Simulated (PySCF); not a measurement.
Gas-phase reaction: 2 SiO(OH)2 + H2 ⇌ 2 SiH3 + 3 O2

Computed with PySCF and rigid-rotor harmonic-oscillator thermochemistry at 1 bar. † marks an energy on the PBE0/def2-TZVP geometry and frequencies; other levels use their own. CCSD(T) freezes the core. 6-31G* has spherical d functions here. Open shells (unrestricted): SiH3 (multiplicity 2), O2 (multiplicity 3); the rest are closed-shell singlets. B3LYP is the form with VWN-RPA correlation. SiO(OH)2: computed as isolated molecules; such fragments, hydroxides, amides, oligomers or adducts are transient or little studied in the gas. CCSD(T) isn't extrapolated to the basis-set limit.

M06-2X/def2-TZVP† gives ΔH°(298 K) = 1972 kJ.

Question: What do B3LYP/6-31G*, CCSD(T)/def2-SVP†, PBE/def2-SVP give?

Answer: B3LYP/6-31G*: 1651 kJ; CCSD(T)/def2-SVP†: 1680 kJ; PBE/def2-SVP: 1618 kJ. For scale, ΔH°(298 K) is 1972 kJ at this level, 1942 kJ at ωB97M-V/def2-TZVP†, and runs from 1465 to 2769 kJ over the 20 levels computed.
